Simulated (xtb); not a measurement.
BrGeH3Zn, SMILES [Br][Zn][GeH3]. All values are semi-empirical tight-binding results from xtb (GFN2-xTB unless named), good for trends rather than for accurate numbers. Geometry: GFN2-xTB.

For metal compounds this method's bond lengths and energies can be far off.

```
Property                                      Result
-------------------------------------  -------------
point group as xtb finds it                      C3v
orbital gap                                  5.89 eV
zero-point energy                      14.2 kcal/mol
G − E(el) at 298.15 K (modified RRHO)  -5.5 kcal/mol
```
